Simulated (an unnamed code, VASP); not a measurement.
# MoS2 in two plane-wave programs

Aim: how closely do two programs agree when they are given the same cell, functional and k mesh? The cell is taken from a series of VASP runs on this material, whose earlier steps may have relaxed, scaled or displaced it; both programs get it as it stands.

Method: plane waves, with VASP 6.6.1 beside it; band structure at r2SCAN, zone-centre phonons at r2SCAN and single point at r2SCAN, in the unnamed code.

## 1. Set-up

It takes space group P6_3/mmc (No. 194, hexagonal). Conventional cell: a = 3.183 Å, b = 3.183 Å, c = 12.792 Å, α = 90.00°, β = 90.00°, γ = 120.00°. Nearest to Mo lie 6 S at 2.41 Å. Nearest to S lie 3 Mo at 2.41 Å. Farther neighbours and most contacts between anions are not listed.

As a file:

```cif
data_structure
_symmetry_space_group_name_H-M 'P 1'
_symmetry_Int_Tables_number 1
_cell_length_a 3.1832
_cell_length_b 3.1832
_cell_length_c 12.7918
_cell_angle_alpha 90.000
_cell_angle_beta 90.000
_cell_angle_gamma 120.000
_cell_volume 112.25
loop_
_atom_site_label
_atom_site_type_symbol
_atom_site_fract_x
_atom_site_fract_y
_atom_site_fract_z
_atom_site_occupancy
Mo1 Mo 0.33333 0.66667 0.25000 1
Mo2 Mo 0.66667 0.33333 0.75000 1
S3 S 0.33333 0.66667 0.62860 1
S4 S 0.66667 0.33333 0.12860 1
S5 S 0.33333 0.66667 0.87140 1
S6 S 0.66667 0.33333 0.37140 1
```

## 2. VASP: band structure, r2SCAN

The same path points are solved in both programs, so levels can be compared one by one.

Lines of VASP's logs that name or quote its potential files are left out.

File INCAR:

```
SYSTEM = MoS2
PREC = Accurate
ENCUT = 400
EDIFF = 1E-06
NELM = 100
ISMEAR = 0
SIGMA = 0.05
LREAL = .FALSE.
ALGO = Normal
METAGGA = R2SCAN
LASPH = .TRUE.
NBANDS = 42
LORBIT = 11
LWAVE = .FALSE.
LCHARG = .FALSE.
KPAR = 4
```

File POSCAR:

```
MoS2
1.0
    3.1832383892      0.0000000000      0.0000000000
   -1.5916191946      2.7567653113      0.0000000000
    0.0000000000      0.0000000000     12.7917715118
Mo S
2 4
Direct
    0.3333333333      0.6666666667      0.2500000000
    0.6666666667      0.3333333333      0.7500000000
    0.3333333333      0.6666666667      0.6286035896
    0.6666666667      0.3333333333      0.1286035896
    0.3333333333      0.6666666667      0.8713964104
    0.6666666667      0.3333333333      0.3713964104
```

File KPOINTS:

```
Automatic mesh
0
Gamma
8 8 2
0 0 0
```

File KPOINTS_OPT:

```
Line mode
16
Line-mode
Reciprocal
  0.00000000   0.00000000   0.00000000 GAMMA
  0.50000000   0.00000000   0.00000000 M

  0.50000000   0.00000000   0.00000000 M
  0.33333333   0.33333333   0.00000000 K

  0.33333333   0.33333333   0.00000000 K
  0.00000000   0.00000000   0.00000000 GAMMA

  0.00000000   0.00000000   0.00000000 GAMMA
  0.00000000   0.00000000   0.50000000 A

  0.00000000   0.00000000   0.50000000 A
  0.50000000   0.00000000   0.50000000 L

  0.50000000   0.00000000   0.50000000 L
  0.33333333   0.33333333   0.50000000 H

  0.33333333   0.33333333   0.50000000 H
  0.00000000   0.00000000   0.50000000 A

  0.50000000   0.00000000   0.50000000 L
  0.50000000   0.00000000   0.00000000 M

  0.33333333   0.33333333   0.00000000 K
  0.33333333   0.33333333   0.50000000 H
```

PAW data sets: Mo_sv and S (PBE family, release 64).

Command:

```sh
$ mpirun -np 4 vasp_std
```

Numbers of over 12 decimals in the logs are rounded to 6 here.

The program printed:

```text
[banner, memory and clock lines left out]
running    4 mpi-ranks, on    1 nodes
 distrk:  each k-point on    1 cores,    4 groups
 distr:  one band on    1 cores,    1 groups

 POSCAR found type information on POSCAR MoS
 POSCAR found :  2 types and       6 ions
|                                                                             |
|               ----> ADVICE to this user running VASP <----                  |
|                                                                             |
|     You enforced a specific xc type in the INCAR file but a different       |
|     [... a line on the potential file left out ...]
|     I HOPE YOU KNOW WHAT YOU ARE DOING!                                     |
|                                                                             |

 LDA part: xc-table for (None), standard interpolation
 POSCAR, INCAR and KPOINTS ok, starting setup
 FFT: planning ... GRIDC
 FFT: planning ... GRID_SOFT
 FFT: planning ... GRID
 WAVECAR not read
 entering main loop
       N       E                     dE             d eps       ncg     rms          rms(c)
DAV:   1     0.316954861203E+03    0.31695E+03   -0.25612E+04  1848   0.979E+02
DAV:   2    -0.922095951655E+02   -0.40916E+03   -0.39271E+03  2008   0.297E+02
DAV:   3    -0.109192969860E+03   -0.16983E+02   -0.16761E+02  2056   0.578E+01
DAV:   4    -0.109429217814E+03   -0.23625E+00   -0.23597E+00  2040   0.715E+00
DAV:   5    -0.109433277927E+03   -0.40601E-02   -0.40589E-02  2030   0.919E-01    0.379E+01
DAV:   6    -0.904336256622E+02    0.19000E+02   -0.13822E+01  1816   0.244E+01    0.125E+01
DAV:   7    -0.901778065034E+02    0.25582E+00   -0.18857E+00  1796   0.936E+00    0.705E+00
DAV:   8    -0.900988860086E+02    0.78920E-01   -0.45432E-01  1900   0.458E+00    0.325E+00
DAV:   9    -0.900807724910E+02    0.18114E-01   -0.76825E-02  1866   0.170E+00    0.536E-01
DAV:  10    -0.900800021241E+02    0.77037E-03   -0.13677E-02  1942   0.592E-01    0.356E-01
DAV:  11    -0.900800160652E+02   -0.13941E-04   -0.88118E-04  1926   0.140E-01    0.196E-01
DAV:  12    -0.900799853052E+02    0.30760E-04   -0.13605E-04  1962   0.554E-02    0.139E-01
DAV:  13    -0.900800066717E+02   -0.21367E-04   -0.18974E-04  1736   0.786E-02    0.215E-02
DAV:  14    -0.900800076019E+02   -0.93019E-06   -0.74667E-06  1974   0.140E-02
   1 F= -.90080008E+02 E0= -.90080008E+02  d E =-.129348E-21
 Start KPOINTS_OPT (optional k-point list driver)
k-point batch [1-20\144]
       N       E                     dE             ncg
DAV:   1    -0.239079100833E+04   -0.22664E+05     1848
DAV:   2    -0.107751872426E+05   -0.83844E+04     2042
DAV:   3    -0.110974119438E+05   -0.32222E+03     2008
DAV:   4    -0.111019796599E+05   -0.45677E+01     2040
DAV:   5    -0.111020640257E+05   -0.84366E-01     1972
DAV:   6    -0.111020662450E+05   -0.22193E-02     2112
DAV:   7    -0.111020663092E+05   -0.64162E-04     1956
DAV:   8    -0.111020663112E+05   -0.20594E-05     1512
DAV:   9    -0.111020663114E+05   -0.17122E-06     1284
[...]
k-point batch [141-144\144]
       N       E                     dE             ncg
DAV:   1     0.290101879072E+05   -0.81835E+04      368
DAV:   2     0.274218035598E+05   -0.15884E+04      384
DAV:   3     0.273608481827E+05   -0.60955E+02      426
DAV:   4     0.273600910816E+05   -0.75710E+00      384
DAV:   5     0.273600777877E+05   -0.13294E-01      424
DAV:   6     0.273600775146E+05   -0.27305E-03      376
DAV:   7     0.273600775072E+05   -0.74789E-05      440
DAV:   8     0.273600775070E+05   -0.18650E-06      240
```

OUTCAR, selected parts (step 2):

```text
ion  position               nearest neighbor table
   1  0.333  0.667  0.250-   4 2.41   6 2.41   4 2.41   6 2.41   4 2.41   6 2.41
   2  0.667  0.333  0.750-   3 2.41   5 2.41   3 2.41   5 2.41   3 2.41   5 2.41
   3  0.333  0.667  0.629-   2 2.41   2 2.41   2 2.41
   4  0.667  0.333  0.129-   1 2.41   1 2.41   1 2.41
   5  0.333  0.667  0.871-   2 2.41   2 2.41   2 2.41
   6  0.667  0.333  0.371-   1 2.41   1 2.41   1 2.41

  LATTYP: Found a hexagonal cell.
 ALAT       =     3.1832383892
 C/A-ratio  =     4.0184773956

 Subroutine GETGRP returns: Found 24 space group operations
 (whereof 12 operations were pure point group operations)

The static configuration has the point symmetry D_3d.
 The point group associated with its full space group is D_6h.

 Found     20 irreducible k-points:

   k-points           NKPTS =     20   k-points in BZ     NKDIM =     20   number of bands    NBANDS=     42

   dimension x,y,z NGX =    24 NGY =   24 NGZ =   84
   dimension x,y,z NGXF=    48 NGYF=   48 NGZF=  168

   ENCUT  =  400.0 eV  29.40 Ry    5.42 a.u.   5.19  5.19 20.86*2*pi/ulx,y,z

   NELECT =      52.0000    total number of electrons

 k-points in reciprocal lattice and weights: Automatic mesh
   0.00000000  0.00000000  0.00000000       0.008
   0.12500000  0.00000000  0.00000000       0.047
   0.25000000  0.00000000  0.00000000       0.047
   0.37500000  0.00000000  0.00000000       0.047
   0.50000000  0.00000000  0.00000000       0.023
   0.12500000  0.12500000  0.00000000       0.047
   0.25000000  0.12500000  0.00000000       0.094
   0.37500000  0.12500000  0.00000000       0.094
   0.25000000  0.25000000  0.00000000       0.047
[...]
0.25000000  0.25000000  0.50000000       0.047
   0.37500000  0.25000000  0.50000000       0.047

 average (electrostatic) potential at core
       1 -80.6646       2 -80.6646       3 -88.0650       4 -88.0650       5 -88.0650
       6 -88.0650

 E-fermi :   7.0367

 k-point     1 :       0.0000    0.0000    0.0000
  band No.  band energies     occupation
    ...
     22       4.4590      2.00000
     23       4.4590      2.00000
     24       5.2309      2.00000
     25       5.7559      2.00000
     26       6.7128      2.00000
     27       9.0289      0.00000
     28       9.0289      0.00000
     29       9.0452      0.00000
     30       9.0452      0.00000
     31       9.2416      0.00000
    ...

 k-point     2 :       0.1250    0.0000    0.0000
  band No.  band energies     occupation
    ...
     22       4.1110      2.00000
     23       4.6563      2.00000
     24       5.4920      2.00000
     25       5.7239      2.00000
     26       6.3182      2.00000
     27       8.7143      0.00000
     28       8.8408      0.00000
     29       8.9643      0.00000
     30       8.9773      0.00000
     31       9.0148      0.00000
    ...

 k-point     3 :       0.2500    0.0000    0.0000
  band No.  band energies     occupation
    ...
     22       4.1622      2.00000
     23       4.4371      2.00000
     24       5.0313      2.00000
     25       5.3234      2.00000
     26       5.4199      2.00000
     27       8.1850      0.00000
     28       8.5451      0.00000
     29       8.6754      0.00000
     30       8.8927      0.00000
     31       9.0899      0.00000
    ...

  Total       -0.0133267     -0.0133267      0.0166012      0.0000000     -0.0000000      0.0000000
  in kB       -0.1902098     -0.1902098      0.2369472      0.0000000     -0.0000000      0.0000000
  external PRESSURE =      -0.0478241 kB  Pullay stress =       0.0000000 kB

  energy-cutoff  :      400.00
  volume of cell :      112.25
      direct lattice vectors                 reciprocal lattice vectors
     3.183238389  0.000000000  0.000000000     0.314145495  0.181371986  0.000000000
    -1.591619195  2.756765311  0.000000000     0.000000000  0.362743972  0.000000000
     0.000000000  0.000000000 12.791771512     0.000000000  0.000000000  0.078175255

 POSITION                                       TOTAL-FORCE (eV/Angst)
 -----------------------------------------------------------------------------------
     -0.00000      1.83784      3.19794        -0.000000     -0.000000     -0.000000
      1.59162      0.91892      9.59383         0.000000      0.000000     -0.000000
     -0.00000      1.83784      8.04095         0.000000      0.000000      0.008168
      1.59162      0.91892      1.64507         0.000000     -0.000000      0.008168
     -0.00000      1.83784     11.14670        -0.000000      0.000000     -0.008168
      1.59162      0.91892      4.75082         0.000000     -0.000000     -0.008168
 -----------------------------------------------------------------------------------
    total drift:                               -0.000000      0.000000     -0.000000

  FREE ENERGIE OF THE ION-ELECTRON SYSTEM (eV)
  ---------------------------------------------------
  free  energy   TOTEN  =       -90.0800076019 eV

  energy  without entropy=      -90.0800076019  energy(sigma->0) =      -90.08000760

 total charge
# of ion       s       p       d       tot
------------------------------------------
    1        2.284   6.221   3.904  12.409
    2        2.284   6.221   3.904  12.409
    3        1.355   2.365   0.000   3.720
    4        1.355   2.365   0.000   3.720
    5        1.355   2.365   0.000   3.720
    6        1.355   2.365   0.000   3.720
--------------------------------------------------
tot          9.987  21.901   7.808  39.696

[... 3 further parts left out ...]
```

This run has no spin polarisation, so a moment on Mo, if there is one, isn't seen. Spin-orbit coupling is off here; it would split degenerate levels.

## 3. The unnamed code: band structure, r2SCAN

The unnamed code runs on its default PAW (the set named soft_2) files.

The same cell, functional, mesh and smearing now go to the unnamed code, which takes its cutoff from its data sets.

File input.yaml:

```yaml
crystal:
  lattice:
    - [3.1832383892, 0.0, 0.0]
    - [-1.5916191946, 2.7567653113, 0.0]
    - [0.0, 0.0, 12.7917715118]
  atoms:
    - { symbol: Mo, position: [0.3333333333, 0.6666666667, 0.25] }
    - { symbol: Mo, position: [0.6666666667, 0.3333333333, 0.75] }
    - { symbol: S, position: [0.3333333333, 0.6666666667, 0.6286035896] }
    - { symbol: S, position: [0.6666666667, 0.3333333333, 0.1286035896] }
    - { symbol: S, position: [0.3333333333, 0.6666666667, 0.8713964104] }
    - { symbol: S, position: [0.6666666667, 0.3333333333, 0.3713964104] }
hamiltonian:
  xc: r2scan
  pseudopotentials: { kind: paw }
kpoints:
  mp_grid: { grid: [8, 8, 2] }
  band_path:
    path:
      - [0.0, 0.0, 0.0]
      - [0.13333, 0.0, 0.0]
      - [0.3, 0.0, 0.0]
      - [0.46667, 0.0, 0.0]
      - [0.46667, 0.06667, 0.0]
      - [0.41111, 0.17778, 0.0]
      - [0.35556, 0.28889, 0.0]
      - [0.33333, 0.33333, 0.0]
      - [0.28889, 0.28889, 0.0]
      - [0.17778, 0.17778, 0.0]
      - [0.06667, 0.06667, 0.0]
      - [0.0, 0.0, 0.03333]
      - [0.0, 0.0, 0.2]
      - [0.0, 0.0, 0.36667]
      - [0.0, 0.0, 0.5]
      - [0.16667, 0.0, 0.5]
      - [0.3, 0.0, 0.5]
      - [0.46667, 0.0, 0.5]
      - [0.46667, 0.06667, 0.5]
      - [0.41111, 0.17778, 0.5]
      - [0.35556, 0.28889, 0.5]
      - [0.28889, 0.28889, 0.5]
      - [0.17778, 0.17778, 0.5]
      - [0.06667, 0.06667, 0.5]
      - [0.5, 0.0, 0.46667]
      - [0.5, 0.0, 0.3]
      - [0.5, 0.0, 0.13333]
      - [0.33333, 0.33333, 0.0]
      - [0.33333, 0.33333, 0.16667]
      - [0.33333, 0.33333, 0.33333]
      - [0.33333, 0.33333, 0.5]
    npoints: 1
scf:
  occupations: { method: gaussian, width: 0.05 }
  n_extra_bands: 9
output:
  forces: true
  stress: true
  eigenvalues: true
```

Command:

```sh
$ dft run input.yaml --threads 4 --pin off --max-ram 9216MiB --backend cpu --events-out ev --progress --plain --runs-dir out
```

The program printed:

```text
scf.n_extra_bands = 9 over 26 filled bands (N_el = 52.0): the run solves 35 bands
Engine: dft, aarch64-unknown-linux-gnu
Pseudopotentials: kind: paw
Pseudopotential: Mo, paw, valence charge 14, recommended cutoff 500 eV (meta_gga), Mo.paw
Pseudopotential: S, paw, valence charge 6, recommended cutoff 500 eV (meta_gga), S.paw
Functional definition: r2SCAN
  parameter k0 = 0.174
  parameter k1 = 0.065
  parameter a1 = 4.9479
  exchange = r2scan_x(k0 = k0, k1 = k1, a1 = a1)
  correlation = r2scan_c
Crystal: 6 atoms, lattice volume = 112.253 Å³
Basis set: ecut = 500 eV, 2825 PW (Γ), exchange–correlation on 96×96×384 points (64 copies of the dense FFT grid, shifted against one another)
Bands: 35, of which v1, the nominal top of the filled ones, is band 26 counted from 1 (25 counted from 0)
Symmetry: 24 space group operations
Space group: P63/mmc (ITA 194), of the structure as read, at distance tolerance 4.8e-5 Å
k-points: 20 of 128
Non-local potential: Mo, projectors of the file, l = 0: 3, l = 1: 2, l = 2: 2, l = 3: 1
Non-local potential: S, projectors of the file, l = 0: 2, l = 1: 2, l = 2: 2
PAW form: soft (Blöchl's): semilocal exchange-correlation on the pseudo side does not see the compensation charge
PAW frozen core: Mo, regenerated for the run's functional (the file was generated under x = pbe(κ = 0.804, μ = 0.219515), c = pbe(β = 0.066725))
PAW frozen core: S, regenerated for the run's functional (the file was generated under x = pbe(κ = 0.804, μ = 0.219515), c = pbe(β = 0.066725))
PAW one-centre angular grid: Mo, 590 points (default); XC on 160 Gauss nodes
PAW one-centre angular grid: S, 302 points (default); XC on 160 Gauss nodes
Initial density: superposition of atomic densities (neutral atoms: chi_scale 0, normalization atom), corrected by the library's trained network
Initial wavefunctions: pseudopotential atomic-orbital guess
Functional: x = r2scan, c = r2scan; τ floored in thin density (d = 2e-4 eV/Å³)
SCF iter   1: F=—  HF=-13564.234283 eV  |F-HF|=—  |Δ(HF+E_count)|=         —  Δρ=9.89e-3  dr2=1.31e-1  dr2_τ=1.02e-1  ethr=1.77e-3  ⟨swp⟩=6.9  Hψ=3148  notcnv=0
preconditioner: auto → Resta (q_TF=auto, 2.400 Å⁻¹)  ε∞=6.4  [insulator: Δε(μ)=1.256 eV  Ē_g=9.090 eV  σ=0.050 eV  W_gap=1.00  n_scr=26 (ndim 8)  ℏωp=21.0 eV  f_vac=0.037  D(μ)=0.00/eV (n_scr^D=0)  ε∞_Penn≈6.4]
SCF iter   2: F=—  HF=-13564.315097 eV  |F-HF|=—  |Δ(HF+E_count)|=   8.08e-2  Δρ=5.06e-3  dr2=1.29e-2  dr2_τ=5.14e-3  ethr=2.52e-4  ⟨swp⟩=2.9  Hψ=1399  notcnv=0  defer=20
SCF iter   3: F=—  HF=-13564.318995 eV  |F-HF|=—  |Δ(HF+E_count)|=   3.90e-3  Δρ=2.91e-3  dr2=4.65e-3  dr2_τ=4.04e-4  ethr=2.48e-5  ⟨swp⟩=2.8  Hψ=1022  notcnv=0  defer=20
SCF iter   4: F=—  HF=-13564.321893 eV  |F-HF|=—  |Δ(HF+E_count)|=   2.90e-3  Δρ=2.74e-4  dr2=1.00e-4  dr2_τ=8.39e-6  ethr=8.95e-6  ⟨swp⟩=3.0  Hψ=1200  notcnv=0  defer=20
SCF iter   5: F=—  HF=-13564.321918 eV  |F-HF|=—  |Δ(HF+E_count)|=   2.51e-5  Δρ=9.04e-5  dr2=2.00e-5  dr2_τ=1.37e-6  ethr=1.93e-7  ⟨swp⟩=3.0  Hψ=1201  notcnv=0  defer=20
SCF iter   6: F=—  HF=-13564.321931 eV  |F-HF|=—  |Δ(HF+E_count)|=   1.24e-5  Δρ=2.34e-5  dr2=9.85e-7  dr2_τ=3.69e-8  ethr=3.85e-8  ⟨swp⟩=2.0  Hψ=919  notcnv=0  defer=20
SCF iter   7: F=-13564.321931 eV  HF=-13564.321931 eV  |F-HF|=2.20e-8  |Δ(HF+E_count)|=   4.57e-7  Δρ=5.45e-6  dr2=2.83e-8  dr2_τ=1.39e-9  ethr=1.92e-10  ⟨swp⟩=11.0  Hψ=3443  notcnv=0
SCF 1 converged in 7 iterations: F = -13564.321931 eV  dr2 = 2.83e-8
  greatest PAW one-centre occupation: 0.996 electrons in one spin orbital (limit 2), on the Mo atom at site 1 (counted from 0), in its partial waves of l = 0
NSCF: frozen V_eff on 31 k-points
SCF converged after 7 iterations
Free energy (F): -13564.321931 eV
Harris-Foulkes:  -13564.321931 eV  (|F-HF|=2.20e-8)
Internal energy: -13564.321931 eV  (E = F + TS)
E sigma→0 (E₀):  -13564.321931 eV
Fermi energy:    10.598632 eV
--- Per-component energies (eV) ---
  E_band       = -389.392665
  E_kinetic    = 1308.611259
  E_local      = -4278.787561  (includes V_loc(G=0)·N_el)
  E_nonlocal   = 396.833894
  E_hartree    = 1666.092340
  E_xc         = -724.893909
  E_vxc        = -891.536066  (∫ρ·V_xc dr)
  E_paw        = -8871.617341  (= ΣΔE_a)
  E_vpaw       = -308.225795  (= ΣTr[D̂ρ^β])
  E_aug_tail   = 0.000017  (compensation charges beyond the density's cutoff)
  E_vtau       = 51.524921  (kinetic-family band-sum trace: ∫τ·v_τ [+ j·A + Jᵃ·Aᵃ] dr)
  E_ewald      = -3059.679157
  E_core_change = -0.881474  (= ΣΔE_core)
  E_smearing   = -0.000000  (= −TS)
  E_closure    = 0.000000  (closes the sum)
  Σ components = -13564.321931   (vs F -13564.321931, Δ=0.00e0)
--- Forces (eV/Å), atoms counted from 1 ---
  atom   1  Mo     0.00000000    -0.00000000    -0.00000000
  atom   2  Mo     0.00000000     0.00000000     0.00000000
  atom   3  S      0.00000000     0.00000000     0.01241920
  atom   4  S      0.00000000    -0.00000000     0.01241920
  atom   5  S     -0.00000000     0.00000000    -0.01241920
  atom   6  S      0.00000000    -0.00000000    -0.01241920
  max |Σ_I F_I| component: 4.63e-18 eV/Å
--- Stress (GPa, compression-positive) ---
        0.146592      -0.000000      -0.000000
        0.000000       0.146592      -0.000000
       -0.000000      -0.000000       0.265651
  P = ⅓ Tr σ = 0.1863 GPa (1.863 kbar)
--- Band table (eV; the first three rows and the last of 20) ---
  k-point 0: bands = [... 22 lower, 7.7065, 8.4880, 9.0039, 9.9673, 12.2775, 12.2775, 12.2937, 12.2937, ... 5 higher]
  k-point 1: bands = [... 22 lower, 7.6933, 7.6933, 9.6839, 9.6839, 12.2827, 12.2827, 12.2827, 12.2827, ... 5 higher]
  k-point 2: bands = [... 22 lower, 7.9065, 8.7514, 8.9725, 9.5732, 11.9624, 12.0868, 12.2072, 12.2259, ... 5 higher]
  k-point 19: bands = [... 22 lower, 7.2028, 7.2028, 9.1744, 9.1744, 11.2745, 11.2745, 12.6703, 12.6703, ... 5 higher]
```

Wall time 4.1 s (4 threads of Arm Neoverse V2, shared host); peak memory 0.67 GiB; 15 s of CPU time.

[end of part 1 of 2]

[Lines on the potential files, build, host, timing and source positions are cut from VASP's logs without a mark.]

[Logs are printed without paths, hosts, clocks, repeated set-up lines and the standing remarks that a program may print on its own settings, such as how far it seeks lower states.]

[Hosts, paths, dates, database ids (printed as entryN), source tags and the programs' standing remarks are cut or masked in the printed files.]
